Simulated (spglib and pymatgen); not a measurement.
Space group Cmcm (No. 63); a = 6.762 Å, b = 14.798 Å, c = 6.180 Å, α = 90.00°, β = 90.00°, γ = 90.00°

| atom | site | symmetry | x | y | z |
|---|---|---|---|---|---|
| Rb | 4c | m2m | 0.0000 | 0.2066 | 0.7500 |
| Rb | 4c | m2m | 0.0000 | 0.4166 | 0.2500 |
| As | 8g | ..m | 0.1780 | 0.1065 | 0.2500 |
| Pd | 4a | 2/m.. | 0.0000 | 0.0000 | 0.0000 |

Task: Generate every atomic position in the conventional cell.

Result: 20 atoms, in fractional coordinates:

```json
[
 {"atom": "Rb", "x": "0.0000", "y": "0.2066", "z": "0.7500"},
 {"atom": "Rb", "x": "0.0000", "y": "0.7934", "z": "0.2500"},
 {"atom": "Rb", "x": "0.5000", "y": "0.2934", "z": "0.2500"},
 {"atom": "Rb", "x": "0.5000", "y": "0.7066", "z": "0.7500"},
 {"atom": "Rb", "x": "0.0000", "y": "0.4167", "z": "0.2500"},
 {"atom": "Rb", "x": "0.0000", "y": "0.5833", "z": "0.7500"},
 {"atom": "Rb", "x": "0.5000", "y": "0.0833", "z": "0.7500"},
 {"atom": "Rb", "x": "0.5000", "y": "0.9167", "z": "0.2500"},
 {"atom": "As", "x": "0.1780", "y": "0.1065", "z": "0.2500"},
 {"atom": "As", "x": "0.1780", "y": "0.8935", "z": "0.7500"},
 {"atom": "As", "x": "0.3220", "y": "0.3935", "z": "0.7500"},
 {"atom": "As", "x": "0.3220", "y": "0.6065", "z": "0.2500"},
 {"atom": "As", "x": "0.6780", "y": "0.3935", "z": "0.7500"},
 {"atom": "As", "x": "0.6780", "y": "0.6065", "z": "0.2500"},
 {"atom": "As", "x": "0.8220", "y": "0.1065", "z": "0.2500"},
 {"atom": "As", "x": "0.8220", "y": "0.8935", "z": "0.7500"},
 {"atom": "Pd", "x": "0.0000", "y": "0.0000", "z": "0.0000"},
 {"atom": "Pd", "x": "0.0000", "y": "0.0000", "z": "0.5000"},
 {"atom": "Pd", "x": "0.5000", "y": "0.5000", "z": "0.0000"},
 {"atom": "Pd", "x": "0.5000", "y": "0.5000", "z": "0.5000"}
]
```

Coordinates from mp-1205560 of the Materials Project (computed, not measured). Analysis: spglib and pymatgen, 0.01 Å.
